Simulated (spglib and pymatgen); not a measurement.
Here is the system:

```
Ca3CuRhO6
1.0
    4.55740    -4.67901     0.00000
    4.55740     4.67901     0.00000
   -0.04013     0.00000     6.46431
Ca Cu Rh O
6 2 2 12
Direct
  0.38565   0.23595   0.62394
  0.61435   0.76405   0.37606
  0.76405   0.61435   0.87606
  0.23595   0.38565   0.12394
  0.90166   0.09834   0.75000
  0.09834   0.90166   0.25000
  0.68983   0.31017   0.25000
  0.31017   0.68983   0.75000
  0.50000   0.00000   0.00000
  0.00000   0.50000   0.50000
  0.20863   0.08001   0.93442
  0.79137   0.91999   0.06558
  0.91999   0.79137   0.56558
  0.08001   0.20863   0.43442
  0.52719   0.89427   0.70548
  0.47281   0.10573   0.29452
  0.10573   0.47281   0.79452
  0.89427   0.52719   0.20548
  0.29254   0.60652   0.45750
  0.70746   0.39348   0.54250
  0.39348   0.70746   0.04250
  0.60652   0.29254   0.95750
```

Question: Reduce this cell to its standard setting and name the space group.

Answer: Monoclinic, point group 2/m, Pearson symbol mS44; the primitive cell holds 22 atoms. Sites, in one of the equivalent choices of origin:

Space group C2/c (No. 15); a = 9.115 Å, b = 9.358 Å, c = 6.464 Å, α = 90.00°, β = 90.36°, γ = 90.00°

```tsv
atom	site	symmetry	x	y	z
Ca	8f	1	0.3108	0.0748	0.1239
Ca	4e	2	0.0000	0.0983	0.7500
Cu	4e	2	0.0000	0.3102	0.2500
Rh	4d	-1	0.2500	0.2500	0.5000
O	8f	1	0.1443	0.0643	0.4344
O	8f	1	0.2107	0.3165	0.2055
O	8f	1	0.0505	0.6570	0.0425
```

Structure: Materials Project mp-558434, relaxed with DFT. By spglib and pymatgen, symprec 0.01 Å.
